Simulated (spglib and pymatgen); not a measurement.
Space group I4/mmm (No. 139); a = b = 4.990 Å, c = 16.210 Å, α = β = γ = 90.00°

```
atom  site  symmetry       x       y       z
----  ----  --------  ------  ------  ------
Rb      4e       4mm  0.0000  0.0000  0.3570
Mg      2a     4/mmm  0.0000  0.0000  0.0000
Cl      4e       4mm  0.0000  0.0000  0.1549
Cl      4c      mmm.  0.0000  0.5000  0.0000
```

Treat the ions as point charges Rb +1, Mg +2, Cl -1: what are the Madelung potentials and the lattice sum per formula unit?

Ewald energy -43.18 eV per Rb2MgCl4 (-4167 kJ/mol). Potentials: Rb (4e) -7.71 V, Mg (2a) -17.50 V, Cl (4e) 8.15 V, Cl (4c) 9.83 V (zero of potential: the cell average). This is the point-charge term alone, without repulsion, polarisation or covalency.

Coordinates from mp-1025227 of the Materials Project (computed, not measured). Worked out with spglib and pymatgen to 0.01 Å.
